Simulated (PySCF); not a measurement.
H4Si2, charge +1, doublet, geometry from GFN2-xTB (a state made from the parent by changing its charge; the spin is typed, not shown lowest), with bond 5-2 at 1.5 times its length; HF/def2-SVP in PySCF.

Here is a job for PySCF.
```python
from pyscf import gto, scf

mol = gto.Mole()
mol.atom = '''
    Si   -1.128008   -0.033747   -0.023356
    Si    1.128008    0.033747    0.023356
    H    -1.974367    1.157572   -0.072024
    H    -1.902955   -1.273570   -0.008257
    H     2.397546   -1.753232    0.096358
    H     1.902955    1.273570    0.008257
'''
mol.basis = 'def2-svp'
mol.charge = 1
mol.spin = 1
mol.verbose = 4
mol.build()

mf = scf.UHF(mol)
mf.kernel()
mo_i, mo_e, stable_i, stable_e = mf.stability(internal=True, external=True, return_status=True, nroots=6, tol=1e-6)
print('internally stable:', stable_i, ' externally stable:', stable_e)
if not stable_i:
    umf = mf.copy()
    umf.scf_summary = {}
    umf.kernel(umf.make_rdm1(mo_i, mf.mo_occ))
```

Problem. Predict the main parts of the log of this PySCF run.

Solution. 
```
PySCF version 2.14.0

[INPUT] verbose = 4
[INPUT] num. atoms = 6
[INPUT] num. electrons = 31
[INPUT] charge = 1
[INPUT] spin (= nelec alpha-beta = 2S) = 1
[INPUT] symmetry False subgroup None
[INPUT] Mole.unit = angstrom
[INPUT] Symbol           X                Y                Z      unit          X                Y                Z       unit  Magmom
[INPUT]  1 Si    -1.128008000000  -0.033747000000  -0.023356000000 AA   -2.131626186318  -0.063772587526  -0.044136443365 Bohr   0.0
[INPUT]  2 Si     1.128008000000   0.033747000000   0.023356000000 AA    2.131626186318   0.063772587526   0.044136443365 Bohr   0.0
[INPUT]  3 H     -1.974367000000   1.157572000000  -0.072024000000 AA   -3.731012899379   2.187494049465  -0.136105634396 Bohr   0.0
[INPUT]  4 H     -1.902955000000  -1.273570000000  -0.008257000000 AA   -3.596063777372  -2.406698500462  -0.015603468611 Bohr   0.0
[INPUT]  5 H      2.397546000000  -1.753232000000   0.096358000000 AA    4.530705311046  -3.313128312823   0.182090229911 Bohr   0.0
[INPUT]  6 H      1.902955000000   1.273570000000   0.008257000000 AA    3.596063777372   2.406698500462   0.015603468611 Bohr   0.0

nuclear repulsion = 74.0076563106393
number of shells = 28
number of NR pGTOs = 100
number of NR cGTOs = 56
basis = def2-svp
ecp = {}

******** <class 'pyscf.scf.uhf.UHF'> ********
method = UHF
initial guess = minao
damping factor = 0
level_shift factor = 0
DIIS = <class 'pyscf.scf.diis.CDIIS'>
diis_start_cycle = 1
diis_space = 8
diis_damp = 0
SCF conv_tol = 1e-09
SCF conv_tol_grad = None
SCF max_cycles = 50
direct_scf = True
direct_scf_tol = 1e-13
number electrons alpha = 16  beta = 15
Set gradient conv threshold to 3.16228e-05
init E= -579.446653266745

cycle= 1 E= -579.523284644112  delta_E= -0.0766  |g|= 0.247  |ddm|= 1.48
cycle= 2 E= -579.588096214881  delta_E= -0.0648  |g|= 0.065  |ddm|= 0.464
cycle= 3 E= -579.592727329216  delta_E= -0.00463  |g|= 0.0195  |ddm|= 0.128
cycle= 4 E= -579.593398153812  delta_E= -0.000671  |g|= 0.00716  |ddm|= 0.0447
cycle= 5 E= -579.593587172896  delta_E= -0.000189  |g|= 0.00676  |ddm|= 0.0181
cycle= 6 E= -579.593708809787  delta_E= -0.000122  |g|= 0.00705  |ddm|= 0.0106
cycle= 7 E= -579.593203699463  delta_E= 0.000505  |g|= 0.00551  |ddm|= 0.0493
cycle= 8 E= -579.592725287469  delta_E= 0.000478  |g|= 0.00245  |ddm|= 0.089
cycle= 9 E= -579.592693808316  delta_E= 3.15e-05  |g|= 0.000864  |ddm|= 0.0321
cycle= 10 E= -579.592693999017  delta_E= -1.91e-07  |g|= 0.000426  |ddm|= 0.00892
cycle= 11 E= -579.592695028789  delta_E= -1.03e-06  |g|= 0.000235  |ddm|= 0.00284
cycle= 12 E= -579.592695418651  delta_E= -3.9e-07  |g|= 0.000108  |ddm|= 0.00174
cycle= 13 E= -579.592695505905  delta_E= -8.73e-08  |g|= 3.2e-05  |ddm|= 0.000997
cycle= 14 E= -579.592695511199  delta_E= -5.29e-09  |g|= 1.05e-05  |ddm|= 0.000233
cycle= 15 E= -579.592695511619  delta_E= -4.2e-10  |g|= 3.86e-06  |ddm|= 5.83e-05
Extra cycle  E= -579.592695511653  delta_E= -3.32e-11  |g|= 2.52e-06  |ddm|= 9.06e-06
converged SCF energy = -579.592695511653  <S^2> = 0.77854761  2S+1 = 2.0283467
uhf_internal: lowest eigs of H = [-0.07362562  0.15344221  0.17702137  0.25068652  0.3059505   0.33855328]
<class 'pyscf.scf.uhf.UHF'> wavefunction has an internal instability
uhf_real2complex: lowest eigs of H = [0.12234084 0.12708727 0.13396948 0.17646559 0.19083056 0.19258298]
<class 'pyscf.scf.uhf.UHF'> wavefunction is stable in the real -> complex stability analysis
uhf_external: lowest eigs of H = [-4.34603519e-02 -7.49638411e-08  1.20576700e-01  1.26764171e-01
  1.34787555e-01  1.53450737e-01]
<class 'pyscf.scf.uhf.UHF'> wavefunction has an UHF/UKS -> GHF/GKS instability
internally stable: False  externally stable: False

******** <class 'pyscf.scf.uhf.UHF'> ********
method = UHF
initial guess = minao
damping factor = 0
level_shift factor = 0
DIIS = <class 'pyscf.scf.diis.CDIIS'>
diis_start_cycle = 1
diis_space = 8
diis_damp = 0
SCF conv_tol = 1e-09
SCF conv_tol_grad = None
SCF max_cycles = 50
direct_scf = True
direct_scf_tol = 1e-13
number electrons alpha = 16  beta = 15
Set gradient conv threshold to 3.16228e-05
init E= -579.503223410607
cycle= 1 E= -579.567818383205  delta_E= -0.0646  |g|= 0.0775  |ddm|= 0.354
cycle= 2 E= -579.582442504805  delta_E= -0.0146  |g|= 0.0452  |ddm|= 0.165
cycle= 3 E= -579.591694364173  delta_E= -0.00925  |g|= 0.0167  |ddm|= 0.214
cycle= 4 E= -579.593587219118  delta_E= -0.00189  |g|= 0.00521  |ddm|= 0.131
cycle= 5 E= -579.593803899124  delta_E= -0.000217  |g|= 0.00208  |ddm|= 0.0462
cycle= 6 E= -579.593839487094  delta_E= -3.56e-05  |g|= 0.000805  |ddm|= 0.0197
cycle= 7 E= -579.593845918047  delta_E= -6.43e-06  |g|= 0.000366  |ddm|= 0.00994
cycle= 8 E= -579.59384685731  delta_E= -9.39e-07  |g|= 0.000166  |ddm|= 0.00424
cycle= 9 E= -579.593847049382  delta_E= -1.92e-07  |g|= 8.92e-05  |ddm|= 0.00116
cycle= 10 E= -579.593847125972  delta_E= -7.66e-08  |g|= 3.31e-05  |ddm|= 0.00101
cycle= 11 E= -579.593847132855  delta_E= -6.88e-09  |g|= 1.3e-05  |ddm|= 0.000412
cycle= 12 E= -579.59384713363  delta_E= -7.75e-10  |g|= 5.06e-06  |ddm|= 7.53e-05
Extra cycle  E= -579.593847133697  delta_E= -6.73e-11  |g|= 3.91e-06  |ddm|= 1.11e-05
converged SCF energy = -579.593847133697  <S^2> = 1.020492  2S+1 = 2.2543221
```
